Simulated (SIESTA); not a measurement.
SIESTA 5.4.2, DFT, PBE, numerical atomic orbitals DZP, PseudoDojo PBE standard norm-conserving (rewritten from UPF to PSML): As2S3, atoms displaced (from the phase in space group 14, mp-641) (S12As8), 20 atoms. Basis and mesh were picked for this test and aren't claimed converged.

```json
{
  "cell": "4.47, 10.04, 12.20 Å; 90, 111, 90°",
  "distance_to_the_nearest_atom": "2.19 to 2.30 Å",
  "task": "scf",
  "k mesh": "4×2×2",
  "PAO.BasisSize": "DZP",
  "PAO.EnergyShift": "0.01 Ry",
  "MeshCutoff": "300 Ry",
  "ElectronicTemperature": "300 K",
  "MaxSCFIterations": "200",
  "SCF.DM.Tolerance": "0.0001",
  "Diag.ParallelOverK": "true",
  "SolutionMethod": "diagon (default)",
  "Diag.Algorithm": "Divide-and-Conquer (default)",
  "SCF.H.Tolerance": "0.001 eV (default)",
  "k-points": "12",
  "basis_orbitals": "300",
  "electrons": "192",
  "real_space_mesh": "48×108×120"
}
```

Settings of this run: SCF.Mixer.Method = Pulay, SCF.Mixer.Weight = 0.01, SCF.Mixer.History = 6, SCF.Mixer.Restart = 0, SCF.Mixer.Variant = stable, SCF.Mix = Hamiltonian; 2 ranks.

```
iteration   FreeEng (eV)     dDmax  dHmax (eV)
---------  -------------  --------  ----------
1          -26660.393139  0.708837    5.866833
2          -26660.761148  0.005070    5.716316
3          -26666.280787  0.173330    1.468098
4          -26665.528922  0.042399    2.546204
5          -26666.772493  0.071550    0.710833
6          -26666.849515  0.014791    0.428207
7          -26666.858813  0.005594    0.417562
8          -26666.892493  0.014588    0.086114
9          -26666.893283  0.003536    0.060265
10         -26666.895067  0.002078    0.032881
11         -26666.895147  0.000610    0.029271
12         -26666.895232  0.000268    0.033613
13         -26666.895251  0.000063    0.033245
14         -26666.895361  0.000812    0.010391
15         -26666.895365  0.000023    0.010268
16         -26666.895446  0.000572    0.006393
17         -26666.895447  0.000011    0.006247
18         -26666.895460  0.000257    0.002531
19         -26666.895460  0.000035    0.002461
20         -26666.895461  0.000022    0.002295
21         -26666.895461  0.000040    0.001605
22         -26666.895462  0.000036    0.001261
23         -26666.895462  0.000019    0.001372
24         -26666.895462  0.000052    0.001122
25         -26666.895462  0.000006    0.001097
26         -26666.895463  0.000070    0.000786
```

It converged after 26 SCF iterations.

**Question.** Which change of one setting makes this cycle converge in far fewer steps?

**Answer.** Several could match; the one computed here: SCF.Mixer.Weight = 0.25 (11 SCF iterations) or SCF.Mixer.Weight = 0.35 (11 SCF iterations) or SCF.Mixer.Weight = 0.15 (12 SCF iterations) or SCF.Mixer.Weight = 0.5 (12 SCF iterations) or SCF.Mixer.Weight = 0.8 (13 SCF iterations), all else kept. The other changes of this size gave: SCF.Mixer.Weight = 0.05 (16). The first change moves the result by: energy under 0.001 meV/atom, forces (largest component) 0.20 meV/Å, pressure under 0.001 GPa. Counts are of single runs.
